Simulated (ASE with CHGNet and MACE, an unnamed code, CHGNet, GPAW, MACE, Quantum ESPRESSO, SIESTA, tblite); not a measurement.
# RbB5H5 (P2_1/c) (88 atoms) in machine-learned potentials

Wanted: machine-learned potentials inputs and outputs for RbB5H5 (P2_1/c) (88 atoms), checked against a plane-wave reference.

Method: the method is named at each step, in ASE with CHGNet and MACE.

## Step 1: The starting structure

The cell holds 88 atoms: 8 Rb, 40 B and 40 H. Its edges and angles: a = 7.042 Å, b = 11.369 Å, c = 14.504 Å, α = 90.0°, β = 114.8°, γ = 90.0°. It derives from RbB5H5 (P2_1/c), repeated 1×1×1. RbB5H5, space group P2_1/c, structure from the Crystallography Open Database, 1 x 1 x 1 conventional cells; every coordinate displaced by a Gaussian of 0.02 Å; bonds to H set to neutron lengths (C-H 1.089, N-H 1.015, O-H 0.983, B-H 1.19 Å) where the listed ones are shorter. Then every atom was moved at random, 0.03 Å r.m.s. a Cartesian component (hydrogen 0.6 of that).

The yardstick, on the same geometry:

- method: Kohn-Sham DFT, PBE, SSSP efficiency 1.3.0 pseudopotentials, plane waves (Quantum ESPRESSO 7.5); sssp-pbe-1.3.0-efficiency, cutoffs 45/360 Ry, Γ point
- r.m.s. force component: 2.032 eV/Å
- longest force: 13.59 eV/Å
- pressure: 2.092 GPa
- gap (highest filled to lowest empty level): 3.181 eV
- time: 2.6 min on 2 MPI ranks of Arm Neoverse N1, shared host
- CPU time: 5.2 min

## Step 2: CHGNet r2SCAN potential

Method: machine-learned interatomic potential CHGNet r2SCAN, trained on r2SCAN plane-wave data.

Contents of run.py:

```python
import numpy as np
from ase.io import read
import mlip  # loads the published weights by name

atoms = read("structure.xyz")
atoms.calc = mlip.calc("chgnet-r2scan")
energy = atoms.get_potential_energy()
forces = atoms.get_forces()
print(f"energy {energy:.6f} eV")
print("forces (eV/A)")
for i, (a, f) in enumerate(zip(atoms, forces)):
    print(f"{i:4d} {a.symbol:2s} {f[0]:10.5f} {f[1]:10.5f} {f[2]:10.5f}")
stress = -atoms.get_stress(voigt=False) * 160.21766
print("stress (GPa, compression positive)")
for row in stress:
    print(" ".join(f"{x:10.4f}" for x in row))
```

Contents of structure.xyz:

```xyz
88
Lattice="7.04230 0.00000 0.00000 0.00000 11.36880 0.00000 -6.08516 0.00000 13.16563" Properties=species:S:1:pos:R:3 pbc="T T T"
Rb -1.28826 0.39302 4.34439
Rb 5.29944 6.13233 2.22170
Rb 2.23583 11.02603 8.79332
Rb -4.27387 5.31707 10.90878
Rb 1.91693 9.79831 0.74702
Rb 2.07625 4.13131 5.81552
Rb -0.98342 1.57958 12.43639
Rb -1.10359 7.24374 7.32233
B -1.31455 0.94645 8.08896
B -0.75466 6.63813 11.67159
B 2.30105 10.45395 5.14631
B 1.73870 4.78513 1.47179
B -0.69211 2.36346 9.47570
B -1.40866 7.97919 10.26142
B 1.68995 9.01250 3.65491
B 2.33697 3.30366 2.97464
B -2.39133 1.77080 9.05940
B 0.34884 7.41018 10.78384
B 3.40826 9.57207 4.14494
B 0.57854 3.92212 2.46645
B -0.56579 2.12506 6.81743
B -1.49936 7.74772 12.89244
B 1.47969 9.24511 6.38309
B 2.52154 3.58299 0.23303
B -0.25816 3.49147 8.16230
B -1.86422 9.18031 11.58273
B 1.24075 7.78717 5.02124
B 2.80889 2.18542 1.55183
B -2.39953 1.89404 6.97541
B 0.25176 7.63222 12.73722
B 3.35672 9.42985 6.11254
B 0.71053 3.74454 0.47317
B 0.35121 1.81787 8.32213
B -2.38786 7.40325 11.51242
B 0.59730 9.58617 4.88656
B 3.40875 3.88506 1.68546
B -1.45423 3.61619 9.07375
B -0.65849 9.25670 10.66561
B 2.37691 7.73090 4.15270
B 1.61220 2.05025 2.53228
B -3.24331 3.04968 7.90188
B 1.12388 8.68849 11.82958
B 4.10114 8.29024 5.16962
B -0.17780 2.55207 1.25850
B -1.77128 3.68281 7.07034
B -0.31909 9.36050 12.59477
B 2.71792 7.62108 6.08055
B 1.31879 2.04900 0.52860
H -0.51682 2.03899 10.65468
H -1.54694 7.70998 9.08771
H 1.51382 9.31650 2.49252
H 2.55068 3.66576 4.06212
H 4.05771 1.23954 6.16481
H -0.09629 6.94736 0.42880
H -3.13050 10.14086 6.96014
H 0.98522 4.43054 12.73630
[... 28 atom lines left out ...]
H 2.76150 3.52456 7.80669
H -4.81210 9.19861 11.91924
H -1.79333 7.84220 5.34801
H 5.80989 2.12119 1.27377
```

On the command line:

```console
$ OMP_NUM_THREADS=1 python run.py > output.txt
```

Output:

```text
CHGNet vr2scan initialized with 412,525 parameters
CHGNet will run on cpu
energy -564.383728 eV
forces (eV/A)
   0 Rb   -0.41625    0.86333   -0.37046
   1 Rb    0.36637    0.73314    0.36143
   2 Rb    0.58290   -1.15710    0.44016
   3 Rb   -0.58466   -1.17337   -0.48763
   4 Rb    0.69995    0.75020   -0.53977
   5 Rb   -0.74944    0.68872    0.51980
   6 Rb   -0.73522   -0.64812    0.35078
   7 Rb    0.63077   -0.65188   -0.54813
   8 B     1.07317    0.30990   -0.50343
   9 B    -1.40272   -1.82247    0.36410
  10 B    -1.26999   -1.34585    0.04704
  11 B     0.81042   -1.99946   -0.04371
  12 B     0.52754   -2.04356    1.15360
  13 B    -0.35543   -1.54510   -0.20745
  14 B    -0.50443    1.81160    0.02991
  15 B     0.14676    1.59260   -1.22890
  16 B    -0.41768    1.26970   -1.05838
  17 B     0.54902    1.19958    0.25228
  18 B    -0.64774   -0.81652    1.20703
  19 B     1.31423   -1.57842   -1.85749
  20 B    -0.83416    0.45812    1.22754
  21 B     0.24823    0.95246   -0.48100
  22 B     1.22956   -0.48903   -2.20069
  23 B    -0.77065   -0.57394    1.21144
[...]
80 H    -0.09120   -0.09109   -0.02960
  81 H    -0.04411   -0.21677   -0.25298
  82 H     0.04363   -1.00894    1.02098
  83 H     0.09416   -0.15187   -0.19440
  84 H    -0.97366    0.36699    0.76568
  85 H    -0.91537   -0.56237   -0.87574
  86 H    -1.31959    0.51782   -1.04977
  87 H    -1.00601   -0.34700    0.65692
stress (GPa, compression positive)
   -0.2925    -0.1411    -1.4595
   -0.1411    -0.7305     0.2136
   -1.4595     0.2136     0.1852
```

Banners, paths, timers and routine set-up lines are dropped from the logs unmarked, and long logs keep their key lines alone; longer cuts are marked.

Against the reference:

| Property | Result |
| --- | --- |
| r.m.s. force component | 1.181 eV/Å |
| r.m.s. difference of force components | 981.1 meV/Å |
| longest difference of force vectors | 5998 meV/Å |
| force difference over r.m.s. force | 48.29 % |
| slope of forces against the reference's | 0.5524 |
| correlation of force components | 0.9501 |
| pressure | -0.2793 GPa |
| pressure difference | -2.372 GPa |

Length of the force difference by element (eV/Å):

```csv
element,atoms,mean,most
B,40,2.0,6.0
H,40,0.49,1.6
Rb,8,1.1,1.5
```

A closer look about B37, picked at random: 9 atoms, nearest first, numbered in the order of the input, with positions taken from that point.

```csv
atom,x,y,z,distance (Å),Fx,Fy,Fz (eV/Å)
B37,0.00,0.00,0.00,0.00,-4.99,2.66,0.97
H65,-0.62,0.89,0.69,1.29,1.02,-1.31,-1.16
B25,1.20,-0.12,-0.91,1.51,1.80,-0.18,-1.12
B13,0.76,-1.25,0.40,1.52,0.53,-2.04,1.15
B45,-0.32,0.07,-2.00,2.03,0.18,-1.14,0.89
B17,-0.94,-1.85,-0.01,2.07,-0.42,1.27,-1.06
B41,-1.79,-0.57,-1.17,2.21,3.14,-1.06,0.58
H73,2.01,0.79,-0.79,2.30,-0.15,-0.28,-0.20
H49,0.94,-1.58,1.58,2.42,0.46,0.67,-2.07
```

Atoms are counted from 1 here, from 0 in the log.

Forces lie 48 % from the reference's.

## Step 3: MACE MP-0b2 small potential

Method: machine-learned interatomic potential MACE MP-0b2 small, trained on PBE(+U) plane-wave data.

run.py: that of step 2 with these lines changed.

```diff
@@ -5,3 +5,3 @@
 atoms = read("structure.xyz")
-atoms.calc = mlip.calc("chgnet-r2scan")
+atoms.calc = mlip.calc("mace-mp-0b2-small")
 energy = atoms.get_potential_energy()
```

structure.xyz is that of step 2.

Output:

```text
energy -416.761949 eV
forces (eV/A)
   0 Rb   -0.52915    1.51109   -0.52363
   1 Rb    0.38724    1.36347    0.54704
   2 Rb    0.79962   -2.22352    0.57038
   3 Rb   -0.85533   -2.22315   -0.73882
   4 Rb    1.09894    1.19745   -1.44115
   5 Rb   -1.23922    1.12287    1.45630
   6 Rb   -1.22399   -1.04819    1.03727
   7 Rb    1.08970   -1.08065   -1.38580
   8 B     2.45469    0.58763   -0.59923
   9 B    -3.20138   -1.93937    0.55082
  10 B    -2.54054   -1.95686   -0.17287
  11 B     1.87577   -2.66428    0.15940
  12 B     0.61004   -4.40180    1.65512
  13 B    -0.42773   -3.53989   -0.38077
  14 B    -1.01272    3.88326    0.28343
  15 B     0.94569    4.19862   -1.30933
  16 B    -0.69699    2.38988   -2.02923
  17 B     0.98965    2.69013    0.66559
  18 B    -0.70855   -1.66556    2.27303
  19 B     1.61547   -2.49792   -3.06749
  20 B    -1.10877    0.82251    1.87214
  21 B     0.36868    1.65249   -0.39737
  22 B     1.68835   -0.90987   -3.14967
  23 B    -1.27417   -1.00650    1.84277
[...]
80 H    -0.15840   -0.02295    0.04303
  81 H     0.01297   -0.20936   -0.39485
  82 H     0.16163   -1.30320    1.18620
  83 H     0.15113   -0.22973   -0.18367
  84 H    -0.97921    0.20417    1.32559
  85 H    -0.78966   -0.62024   -1.39582
  86 H    -1.13443    0.53487   -1.60703
  87 H    -0.99615   -0.27970    1.14330
stress (GPa, compression positive)
    0.5530    -0.2287    -3.0005
   -0.2287     0.8449     0.3125
   -3.0005     0.3125     2.3495
```

Numbers from this run, and their distance from the reference:

* r.m.s. force component: 1.903 eV/Å
* r.m.s. difference of force components: 333 meV/Å
* longest difference of force vectors: 1388 meV/Å
* force difference over r.m.s. force: 16.39 %
* slope of forces against the reference's: 0.9254
* correlation of force components: 0.9878
* pressure: 1.249 GPa
* pressure difference: -0.8432 GPa

Against the first run (48 %), the force difference from the reference is 16 %.

The difference per atom is largest on B (0.74 eV/Å on average, against 0.26 on Rb).

## Step 4: MACE MPA-0 medium potential

Method: machine-learned interatomic potential MACE MPA-0 medium, trained on PBE(+U) plane-wave data.

run.py: that of step 3 with these lines changed.

```diff
@@ -5,3 +5,3 @@
 atoms = read("structure.xyz")
-atoms.calc = mlip.calc("mace-mp-0b2-small")
+atoms.calc = mlip.calc("mace-mpa-0-medium")
 energy = atoms.get_potential_energy()
```

structure.xyz is that of step 3.

Output:

```text
energy -413.757042 eV
forces (eV/A)
   0 Rb   -0.70679    1.88086   -0.79113
   1 Rb    0.61337    1.62666    0.85034
   2 Rb    1.09729   -2.65100    0.93819
   3 Rb   -1.13640   -2.71706   -1.08489
   4 Rb    1.30980    1.48840   -2.00244
   5 Rb   -1.44204    1.40709    1.90646
   6 Rb   -1.39724   -1.34781    1.34579
   7 Rb    1.24180   -1.35559   -1.80539
   8 B     2.38956    0.56249   -0.33288
   9 B    -3.08891   -1.97274    0.13088
  10 B    -2.56023   -1.95505   -0.57340
  11 B     1.84841   -2.69528    0.60264
  12 B     0.88935   -4.36024    1.84051
  13 B    -0.71129   -3.46430   -0.39223
  14 B    -1.31469    3.92888    0.36034
  15 B     1.16387    4.26077   -1.44149
  16 B    -0.88957    2.46400   -2.12063
  17 B     1.03604    2.81676    0.78356
  18 B    -0.48282   -1.88616    2.29617
  19 B     1.59694   -2.65120   -3.04047
  20 B    -0.84929    0.96454    1.70057
  21 B     0.04360    1.92200   -0.28393
  22 B     1.29554   -1.19465   -3.06189
  23 B    -1.05439   -1.13876    1.72225
[...]
80 H    -0.14480   -0.00761   -0.08817
  81 H    -0.00595   -0.17969   -0.27830
  82 H     0.15351   -1.27368    1.19202
  83 H     0.17081   -0.27228   -0.32393
  84 H    -0.87000    0.19958    1.31351
  85 H    -0.85046   -0.59543   -1.42516
  86 H    -1.23542    0.56454   -1.65677
  87 H    -0.92157   -0.28564    1.15023
stress (GPa, compression positive)
    1.3231    -0.2429    -2.9413
   -0.2429     1.7596     0.3118
   -2.9413     0.3118     4.2425
```

Against the reference:

- r.m.s. force component: 1.982 eV/Å
- r.m.s. difference of force components: 267 meV/Å
- longest difference of force vectors: 1105 meV/Å
- force difference over r.m.s. force: 13.14 %
- slope of forces against the reference's: 0.9675
- correlation of force components: 0.9915
- pressure: 2.442 GPa
- pressure difference: 0.3494 GPa

Against the first run (48 %), the force difference from the reference is 13 %.

## Step 5: The ladder

Differences are against the plane-wave reference, forces as r.m.s. over components; share is that over the reference's r.m.s. force, slope the least-squares factor from reference forces to these. Total energies of different programs have different zeros and aren't compared.

```csv
run,"Δ force, r.m.s. (meV/Å)",share (%),slope,Δ pressure (GPa),cores,CPU time,memory (GiB)
reference,-,-,-,-,2,5.2 min,1.5
CHGNet r2SCAN potential,981,48.3,0.552,-2.37,1,-,-
MACE MP-0b2 small potential,333,16.4,0.925,-0.843,1,-,-
MACE MPA-0 medium potential,267,13.1,0.968,0.349,1,-,-
```

CPU time is summed over cores on a shared host, where runs went side by side, so it is rough. Memory under MPI is the largest rank's times the ranks.

## Step 6: What came out

| Item | Value |
| --- | --- |
| nearest in forces | MACE MPA-0 medium potential, 13 % |

Machine-learned potentials differ by 13 % (MACE MPA-0 medium potential) to 48 % (CHGNet r2SCAN potential); they were trained on other programs' data, some at another functional. The reference's pressure holds the uncorrected Pulay stress of its 45 Ry basis, so small pressure differences, and their order, may be the reference's own error. Machine-learned potentials mimic data converged in k, so the reference's own k-point error enters their differences. The published positions, changed by the recipe (random displacements or longer bonds to H), lie far from the minimum at this level of theory. The reference's pressure of 2.1 GPa belongs to a cell and atoms that aren't relaxed at this level. The electronic-structure runs sample only Γ, in a cell whose shortest periodic width is 6 Å.

[Also dropped from logs without a mark: logging warnings of Python, and SIESTA's first energy breakdown and zero terms.]

[Logs are printed without paths, hosts, clocks, repeated set-up lines and the standing remarks that a program may print on its own settings, such as how far it seeks lower states.]

[Hosts, paths, dates, database ids (printed as entryN), source tags and the programs' standing remarks are cut or masked in the printed files.]
